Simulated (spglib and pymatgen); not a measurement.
Simulated powder pattern, Cu Kα1, λ = 1.54056 Å (kinematic, ideal powder, no thermal factors, no anomalous dispersion; the 14 strongest lines at most, above 1 %, up to 2θ = 90°):

```
2θ (°)  I/Imax (%)
------  ----------
17.71           46
29.12           86
34.29          100
35.87          8.2
45.59           12
51.63           34
55.02           34
60.37           22
63.45          9.3
68.41           15
71.31           11
78.81          5.2
83.39           17
86.12           21
```

### Question
Pick the candidate that matches the pattern.
A. CaYMg6, Amm2 (No. 38), a = 5.2265 Å, b = 6.9510 Å, c = 11.4255 Å, α = β = γ = 90.00°
B. La4(YS2)11, C2/m (No. 12), a = 39.5046 Å, b = 3.9931 Å, c = 11.4471 Å, α = γ = 90.00°, β = 91.56°
C. LaYS3, P2₁/m (No. 11), a = 11.1340 Å, b = 4.0257 Å, c = 21.7603 Å, α = γ = 90.00°, β = 101.29°
D. LaYMg4, F-43m (No. 216), a = b = c = 8.6658 Å, α = β = γ = 90.00°

### Answer
D, LaYMg4, F-43m (No. 216), a = b = c = 8.6658 Å, α = β = γ = 90.00°

Other candidates: LaYS3, DFT-relaxed, Materials Project mp-1200447; La4(YS2)11, DFT-relaxed, Materials Project mp-1195795; CaYMg6, DFT-relaxed, Materials Project mp-1023319.

The structure is the DFT-relaxed one (GGA, GGA+U or r2SCAN) of Materials Project entry mp-1222695. (spglib and pymatgen; tolerance 0.01 Å.)
